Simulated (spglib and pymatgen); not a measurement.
## K$_{3}$Bi$_{2}$(AsO$_{4}$)$_{3}$: one structure

An unreduced description of a crystal follows.

```cif
data_As6Bi4K6O24
_chemical_formula_sum 'As6 Bi4 K6 O24'
_space_group_name_H-M_alt 'P 1'
_space_group_IT_number 1
_cell_length_a 13.93571
_cell_length_b 18.42255
_cell_length_c 13.93571
_cell_angle_alpha 32.380
_cell_angle_beta 60.549
_cell_angle_gamma 32.380
loop_
_space_group_symop_operation_xyz
  'x, y, z'
loop_
_atom_site_label
_atom_site_type_symbol
_atom_site_fract_x
_atom_site_fract_y
_atom_site_fract_z
_atom_site_occupancy
As1 As 0.53587 0.41516 0.37350 1
As2 As 0.54257 0.79326 0.09940 1
As3 As 0.25417 0.29326 0.38780 1
As4 As 0.52827 0.91516 0.38110 1
As5 As 0.52157 0.53706 0.65520 1
As6 As 0.80997 0.03706 0.36680 1
Bi1 Bi 0.77847 0.80286 0.82750 1
Bi2 Bi 0.08187 0.02746 0.13090 1
Bi3 Bi 0.28567 0.52746 0.92710 1
Bi4 Bi 0.98227 0.30286 0.62370 1
K1 K 0.03207 0.66516 0.37730 1
K2 K 0.05797 0.41516 0.85140 1
K3 K 0.26817 0.91516 0.64120 1
K4 K 0.79597 0.41516 0.11340 1
K5 K 0.53207 0.16516 0.87730 1
K6 K 0.00617 0.91516 0.90320 1
O1 O 0.23597 0.04486 0.94940 1
O2 O 0.68567 0.66846 0.05790 1
O3 O 0.46237 0.34256 0.44220 1
O4 O 0.34497 0.75096 0.02660 1
O5 O 0.88277 0.07936 0.56440 1
O6 O 0.10417 0.54486 0.08120 1
O7 O 0.61497 0.91916 0.63140 1
O8 O 0.18137 0.25096 0.19020 1
O9 O 0.82817 0.28546 0.80520 1
O10 O 0.10197 0.51986 0.31320 1
O11 O 0.60177 0.98776 0.31240 1
O12 O 0.96217 0.81046 0.44140 1
O13 O 0.95997 0.78546 0.67340 1
O14 O 0.85147 0.16186 0.22370 1
O15 O 0.71917 0.57936 0.72800 1
O16 O 0.59617 0.31046 0.80740 1
O17 O 0.37847 0.66186 0.69670 1
O18 O 0.27797 0.91116 0.29440 1
O19 O 0.59697 0.84256 0.30760 1
O20 O 0.21267 0.16846 0.53090 1
O21 O 0.44917 0.41116 0.12320 1
O22 O 0.46797 0.01986 0.94720 1
O23 O 0.78617 0.41916 0.46020 1
O24 O 0.46717 0.48776 0.44700 1
```

Task: Reduce this cell to its standard setting and name the space group.

Result: Monoclinic, point group 2/m, Pearson symbol mS80; the primitive cell holds 40 atoms. Sites, in one of the equivalent choices of origin:

Space group C2/c (No. 15); a = 14.228 Å, b = 14.051 Å, c = 7.177 Å, α = 90.00°, β = 114.73°, γ = 90.00°

```csv
atom,site,symmetry,x,y,z
K,4e,2,0.0000,0.0139,0.7500
K,4e,2,0.0000,0.7241,0.2500
K,4b,-1,0.0000,0.5000,0.0000
Bi,8f,1,0.2640,0.3519,0.3343
As,8f,1,0.2444,0.1058,0.1393
As,4e,2,0.0000,0.2462,0.2500
O,8f,1,0.3576,0.0670,0.1395
O,8f,1,0.2677,0.1841,0.3443
O,8f,1,0.0750,0.3173,0.1726
O,8f,1,0.3275,0.3356,0.0910
O,8f,1,0.0669,0.1682,0.4520
O,8f,1,0.1704,0.0135,0.1625
```

Structure: Materials Project mp-561369, relaxed with DFT. (spglib and pymatgen; tolerance 0.01 Å.)
